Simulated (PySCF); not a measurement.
Gas-phase reaction: GaH + H₂O = GaOH + H₂

Energies from PySCF, thermal terms from the rigid-rotor harmonic-oscillator model, ideal gas at 1 bar. † marks an energy on the PBE0/def2-TZVP geometry and frequencies. MP2 freezes the core. All species are closed-shell singlets. B3LYP is the form with VWN-RPA correlation. Ga: all electrons, no relativistic terms. GaH, GaOH: computed as isolated molecules; such fragments, hydroxides, amides, oligomers or adducts are transient or little studied in the gas. MP2 isn't extrapolated to the basis-set limit; its ΔH°(298 K) is -133.6 kJ in def2-SVP and -135.3 kJ in def2-TZVPP. The harmonic model lacks anharmonicity and excited electronic states, which grow with temperature; levels with a mode under 35 cm⁻¹ are left out.

```tsv
level	ΔE electronic, kJ	ΔH°(298 K), kJ	ΔS°(298 K), J/K	ΔG°(1000 K), kJ
B3LYP/def2-TZVP†	-120	-129	-11	-123
HF/def2-TZVP†	-96	-105	-11	-99
MP2/def2-SVP†	-125	-134	-11	-128
PBE/def2-TZVP†	-123	-131	-11	-126
ωB97M-V/def2-TZVP†	-119	-128	-11	-122
```
ΔH° is lowest at MP2/def2-SVP† and highest at HF/def2-TZVP†. No reference value is set beside these.
